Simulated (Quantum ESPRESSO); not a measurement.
## Input and output of a self-consistent single point for LuBi (Fm-3m, 2 atoms in the cell) (Quantum ESPRESSO)

Method of the run: PBEsol, PseudoDojo standard norm-conserving (PBESOL) pseudopotentials (plane waves; Quantum ESPRESSO 7.5).

The input file:

```fortran
&control
 calculation = 'scf'
 prefix = 'LuBi'
 outdir = './tmp'
 pseudo_dir = './'
 tprnfor = .true.
 tstress = .true.
/
&system
 ibrav = 2
 celldm(1) = 11.7237285963
 nat = 2
 ntyp = 2
 ecutwfc = 100
 occupations = 'smearing'
 smearing = 'cold'
 degauss = 0.0099958
/
&electrons
 conv_thr = 1.0d-10
 mixing_beta = 0.7
/
ATOMIC_SPECIES
Lu   174.9668  Lu.upf
Bi   208.9804  Bi.upf
ATOMIC_POSITIONS angstrom
Lu   -3.1019650000    3.1019650000    3.1019650000
Bi    0.0000000000    0.0000000000    0.0000000000
K_POINTS automatic
6 6 6  0 0 0
```

Output (repeated stretches shortened):

```
     G-vector sticks info
     --------------------
     sticks:   dense  smooth     PW     G-vecs:    dense   smooth      PW
     Sum        1891    1891    547                54313    54313    8363

     bravais-lattice index     =            2
     lattice parameter (alat)  =      11.7237  a.u.
     unit-cell volume          =     402.8443 (a.u.)^3
     number of atoms/cell      =            2
     number of atomic types    =            2
     number of electrons       =        40.00
     number of Kohn-Sham states=           24
     kinetic-energy cutoff     =     100.0000  Ry
     charge density cutoff     =     400.0000  Ry
     scf convergence threshold =      1.0E-10
     mixing beta               =       0.7000
     number of iterations used =            8  plain     mixing
     Exchange-correlation= PBESOL
                           (   1   4  10   8   0   0   0)

     crystal axes: (cart. coord. in units of alat)
               a(1) = (  -0.500000   0.000000   0.500000 )
               a(2) = (   0.000000   0.500000   0.500000 )
               a(3) = (  -0.500000   0.500000   0.000000 )

     reciprocal axes: (cart. coord. in units 2 pi/alat)
               b(1) = ( -1.000000 -1.000000  1.000000 )
               b(2) = (  1.000000  1.000000  1.000000 )
               b(3) = ( -1.000000  1.000000 -1.000000 )

     ./Lu.upf
     Pseudo is Norm-conserving + core correction, Zval = 25.0
     Using radial grid of 2008 points,  8 beta functions with:

     ./Bi.upf
     Pseudo is Norm-conserving + core correction, Zval = 15.0
     Using radial grid of 1474 points,  8 beta functions with:

     atomic species   valence    mass     pseudopotential
     Lu               25.00   174.96680     Lu( 1.00)
     Bi               15.00   208.98040     Bi( 1.00)

     48 Sym. Ops., with inversion, found

   Cartesian axes

     site n.     atom                  positions (alat units)
         1        Lu     tau(   1) = (  -0.5000000   0.5000000   0.5000000  )
         2        Bi     tau(   2) = (   0.0000000   0.0000000   0.0000000  )

     number of k points=    16  Marzari-Vanderbilt smearing, width (Ry)=  0.0100
                       cart. coord. in units 2pi/alat
        k(    1) = (   0.0000000   0.0000000   0.0000000), wk =   0.0092593
        k(    2) = (  -0.1666667   0.1666667  -0.1666667), wk =   0.0740741
        k(    3) = (  -0.3333333   0.3333333  -0.3333333), wk =   0.0740741
   [... 13 lines left out ...]

     Dense  grid:    54313 G-vectors     FFT dimensions: (  54,  54,  54)

     Initial potential from superposition of free atoms

     starting charge      39.9955, renormalised to      40.0000

     Self-consistent Calculation

     iteration #  1     ecut=   100.00 Ry     beta= 0.70
     Davidson diagonalization with overlap
     ethr =  1.00E-02,  avg # of iterations =  2.5

     Threshold (ethr) on eigenvalues was too large:
     Diagonalizing with lowered threshold

     Davidson diagonalization with overlap
     ethr =  1.37E-04,  avg # of iterations =  4.4

     total energy              =    -656.37086547 Ry
     estimated scf accuracy    <       0.05479565 Ry

     iteration #  2     ecut=   100.00 Ry     beta= 0.70
     Davidson diagonalization with overlap
     ethr =  1.37E-04,  avg # of iterations =  3.9

     total energy              =    -656.38310358 Ry
     estimated scf accuracy    <       0.01911086 Ry

     iteration #  3     ecut=   100.00 Ry     beta= 0.70
     Davidson diagonalization with overlap
     ethr =  4.78E-05,  avg # of iterations =  3.3

     total energy              =    -656.38824313 Ry
     estimated scf accuracy    <       0.00049478 Ry

   [... 4 blocks of this kind left out ...]

     iteration #  8     ecut=   100.00 Ry     beta= 0.70
     Davidson diagonalization with overlap
     ethr =  5.50E-11,  avg # of iterations =  2.5

     total energy              =    -656.38831625 Ry
     estimated scf accuracy    <          6.8E-10 Ry

     iteration #  9     ecut=   100.00 Ry     beta= 0.70
     Davidson diagonalization with overlap
     ethr =  1.70E-12,  avg # of iterations =  4.3

     End of self-consistent calculation

          k = 0.0000 0.0000 0.0000 (  6855 PWs)   bands (ev):

   -43.8237 -14.4329 -14.4329 -14.4329  -9.0121  -9.0121  -8.9539  -8.9539
    -8.9539   1.4767   7.5619   7.5836   7.5836   7.5836   7.6036   7.6036
     7.6036  14.0416  14.0416  14.0416  14.2937  14.2937  14.2937  15.0467

          k =-0.1667 0.1667-0.1667 (  6807 PWs)   bands (ev):

   -43.8235 -14.4455 -14.4376 -14.4376  -9.0033  -9.0033  -8.9518  -8.9508
    -8.9508   1.7328   7.5646   7.5823   7.5907   7.5907   7.6003   7.6003
     7.6039  11.4720  12.7503  12.7503  14.4839  14.6947  14.6947  16.6827

   [... 14 blocks of this kind left out ...]

     the Fermi energy is    12.9567 ev

!    total energy              =    -656.38831625 Ry
     estimated scf accuracy    <          6.1E-12 Ry
     smearing contrib. (-TS)   =       0.00015151 Ry
     internal energy E=F+TS    =    -656.38846776 Ry

     The total energy is F=E-TS. E is the sum of the following terms:
     one-electron contribution =    -353.93422196 Ry
     hartree contribution      =     215.88545433 Ry
     xc contribution           =    -116.21230629 Ry
     ewald contribution        =    -402.12739385 Ry

     convergence has been achieved in   9 iterations

     Forces acting on atoms (cartesian axes, Ry/au):

     atom    1 type  1   force =     0.00000000    0.00000000   -0.00000000
     atom    2 type  2   force =     0.00000000   -0.00000000    0.00000000

     Total force =     0.000000     Total SCF correction =     0.000000

          total   stress  (Ry/bohr**3)                   (kbar)     P=      -19.63
  -0.00013342  -0.00000000  -0.00000000          -19.63       -0.00       -0.00
  -0.00000000  -0.00013342  -0.00000000           -0.00      -19.63       -0.00
  -0.00000000  -0.00000000  -0.00013342           -0.00       -0.00      -19.63

   JOB DONE.
```

The run converged in 9 iterations.

The starting cell comes from a database of computed structures (which also holds hypothetical and non-ambient phases and stackings), without a prior relaxation at this level.

Cost on one core of a shared machine: roughly 30 s.
